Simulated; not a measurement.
System: ZnNH2F (charge 0, singlet). SMILES: [NH2][Zn][F]
Coordinates optimised at B3LYP-D3(BJ)/def2-TZVP:
```xyz
5

Zn    -0.0012     0.0264    -0.0189
F      0.6678     1.2832    -1.0449
N     -0.5468    -1.3318     1.0593
H     -1.1867    -1.9848     0.6234
H     -0.9606    -1.0348     1.9346
```

Wanted: vertical triplet-singlet gap, E(triplet) - E(singlet), in eV. Terms: frozen cores in correlated levels (noble-gas shells and the d and f shells of earlier blocks); non-relativistic; no dispersion term unless named; no spin-orbit coupling; LANL2DZ with its own core potentials from Na on; each state is the SCF solution reached for its charge and spin; open shells spin-unrestricted; 6-31G* and kin with 6d, 5d where marked. Ab initio and DFT rows: single points at B3LYP-D3(BJ) geometries. Levels can end on unlike triplets.

| level | program | vertical triplet-singlet gap, E(triplet) - E(singlet) (eV) |
|---|---|---|
| HF/6-31G* | unnamed code | 3.75 |
| HF/6-31G* with LANL2DZ past Ar | unnamed code | 3.80 |
| PBE/6-31G* | unnamed code | 4.28 |
| B3LYP/STO-3G | unnamed code | -0.78 |
| B3LYP/3-21G | unnamed code | 4.12 |
| B3LYP/6-31G* | unnamed code | 4.43 |
| B3LYP/6-31G* with LANL2DZ past Ar | unnamed code | 4.28 |
| MP2/6-31G* | unnamed code | 4.77 |
| MP2/6-31G* with LANL2DZ past Ar | unnamed code | 4.82 |
| B3LYP/def2-TZVPD | unnamed code | 4.51 |
| wB97M-V/def2-TZVPD | unnamed code | 4.84 |

No value to compare with is used here. The 9 habitual levels span -0.78 (B3LYP/STO-3G) to 4.82 eV (MP2/6-31G* with LANL2DZ past Ar); wB97M-V/def2-TZVPD gives 4.84.

The levels are drawn from those run, B3LYP/6-31G* more often than the rest, none by its result; runs whose electronic state is in doubt are left out.
